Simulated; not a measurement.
# Ca at a quarter monolayer on different metals

How does the change of the work function by Ca depend on the metal face under it?

**Method.** Plane waves with PAW datasets (the program's set soft_2), PBE; unreconstructed slabs of 4 layers at the tabulated experimental lattice constant with the lower two held, one adsorbate in a 2×2 cell relaxed from the site named, 6×6 k-points (12×12 for the clean 1×1 cell), 18 Å of vacuum, dipole correction. The dipole per adsorbate is the change of the cell's dipole; electronegativities are Pauling's.

Results:

| system | starting site | electronegativity, adsorbate less metal | clean (eV) | covered (eV) | change (eV) | dipole per adsorbate (D) |
| --- | --- | --- | --- | --- | --- | --- |
| Ca/Pt(100) | hollow | −1.28 | 5.66 | 1.85 | −3.81 | +3.11 |
| Ca/Pt(111) | fcc | −1.28 | 5.70 | 2.02 | −3.68 | +2.60 |
| Ca/Ir(111) | fcc | −1.20 | 5.49 | 2.14 | −3.34 | +2.27 |
| Ca/Pd(111) | fcc | −1.20 | 5.27 | 2.13 | −3.14 | +2.17 |
| Ca/Au(111) | fcc | −1.54 | 5.16 | 2.04 | −3.12 | +2.49 |
| Ca/Ru(0001) | fcc | −1.20 | 5.05 | 2.06 | −2.99 | +2.01 |
| Ca/W(110) | hollow | −1.36 | 4.84 | 2.04 | −2.80 | +2.10 |
| Ca/Ta(110) | hollow | −0.50 | 4.77 | 1.98 | −2.78 | +2.25 |
| Ca/Ni(100) | hollow | −0.91 | 4.88 | 2.24 | −2.64 | +1.75 |
| Ca/Ni(111) | fcc | −0.91 | 5.07 | 2.46 | −2.61 | +1.48 |
| Ca/Co(0001) | fcc | −0.88 | 4.93 | 2.50 | −2.42 | +1.40 |
| Ca/Nb(110) | hollow | −0.60 | 4.49 | 2.11 | −2.38 | +1.94 |
| Ca/Ti(0001) | fcc | −0.54 | 4.37 | 2.14 | −2.24 | +1.78 |
| Ca/Hf(0001) | fcc | −0.30 | 4.33 | 2.15 | −2.19 | +2.05 |
| Ca/Cu(110) | hollow | −0.90 | 4.43 | 2.26 | −2.18 | +2.11 |
| Ca/Cu(111) | fcc | −0.90 | 4.79 | 2.63 | −2.16 | +1.30 |
| Ca/Cu(100) | hollow | −0.90 | 4.57 | 2.42 | −2.15 | +1.45 |
| Ca/Zr(0001) | fcc | −0.33 | 4.17 | 2.23 | −1.93 | +1.86 |

**Answer.** The change runs from −3.81 eV (Ca/Pt(100)) to −1.93 eV (Ca/Zr(0001)); falls of over 0.15 eV: 18, rises: 0, in between: 0. The covered faces span 1.85 to 2.63 eV and the clean ones 4.17 to 5.70 eV; covered follows clean with a slope of −0.15, where 0 would mean that the adsorbate alone sets the work function and 1 a step that doesn't depend on the clean value; the points scatter about that line by 0.18 eV. A positive dipole has its positive end outwards. Worked for Ca/Pt(100): +3.11 D is +0.647 e·Å, one in 30.7 Å², and the Helmholtz step −180.95 V·Å × p/A is −3.82 eV against a change of −3.81 eV; what is left is a shift on the thin slab's other side.

What the numbers leave out: A quarter monolayer means unlike densities on unlike faces. In Ca/Au(111) the run itself pulled a metal atom over 0.6 Å out of the top layer, so the surface is rebuilt. One starting site was run; real layers may sit elsewhere, sink into the surface or rebuild it. Changes under about 0.15 eV are within the error of slabs this thin. Only Co and Ni were run with spin. The table is a selection: not every member that was run is listed.

Measured cost of this study's runs, whether or not they are used above (cutoff 420 eV), on shared hosts:

| run | level | formula | atoms | k-mesh | hardware | runs | wall time |
| --- | --- | --- | --- | --- | --- | --- | --- |
| relaxation of atoms | PBE | various | 4 to 37 | 4×4×1 to 12×12×1 | 4 threads of Arm Neoverse V2 | 5 | 8.4 s to 14 min each |
| relaxation of atoms and DOS | PBE | various | 17 to 18 | 6×6×1 | 4 threads of Arm Neoverse V2 | 4 | 2 to 3.7 min each |
| relaxation of atoms | PBE | various | 4 | 12×12×1 | 4 threads of Intel Xeon 6975P-C (Granite Rapids) | 4 | 4.6 to 12 s each |
| relaxation of atoms and DOS | PBE | various | 17 | 6×6×1 | 4 threads of Intel Xeon 6975P-C (Granite Rapids) | 4 | 87 s to 3.4 min each |
| relaxation of atoms | PBE | various | 4 to 37 | 4×4×1 to 12×12×1 | 4 threads of Arm Neoverse V1 | 8 | 13 s to 50 min each |
| relaxation of atoms and DOS | PBE | various | 17 to 18 | 6×6×1 | 4 threads of Arm Neoverse V1 | 5 | 5.3 to 13 min each |
| relaxation of atoms | PBE | Ru | 4 | 12×12×1 | 4 threads of Intel Xeon Platinum 8488C (Sapphire Rapids) | 1 | 11 s |
| relaxation of atoms and DOS | PBE | CaRu16 | 17 | 6×6×1 | 4 threads of Intel Xeon Platinum 8488C (Sapphire Rapids) | 1 | 84 s |
| relaxation of atoms | PBE, spin-polarised | various | 4 to 37 | 4×4×1 to 12×12×1 | 4 threads of Arm Neoverse V1 | 5 | 28 s to 48 min each |
| relaxation of atoms and DOS | PBE, spin-polarised | CaNi16; CaNi8; CaCo16 | 17 to 18 | 6×6×1 | 4 threads of Arm Neoverse V1 | 4 | 8 to 15 min each |
| relaxation of atoms | PBE | Ti | 4 | 12×12×1 | 2 threads of Arm Neoverse V1 | 1 | 20 s |
| relaxation of atoms and DOS | PBE | CaTi16 | 17 | 6×6×1 | 2 threads of Arm Neoverse V1 | 1 | 4.2 min |
| relaxation of atoms | PBE | Cu | 4 | 12×12×1 | 4 threads of Arm Neoverse N1 | 1 | 7.8 s |
| relaxation of atoms and DOS | PBE | CaCu16 | 17 | 6×6×1 | 4 threads of Arm Neoverse N1 | 1 | 6 min |
| relaxation of atoms | PBE | Cu | 4 | 12×12×1 | 4 threads of AMD EPYC 9R45 (Zen 5) | 1 | 5 s |
| relaxation of atoms and DOS | PBE | CaCu16 | 17 | 6×6×1 | 4 threads of AMD EPYC 9R45 (Zen 5) | 1 | 65 s |
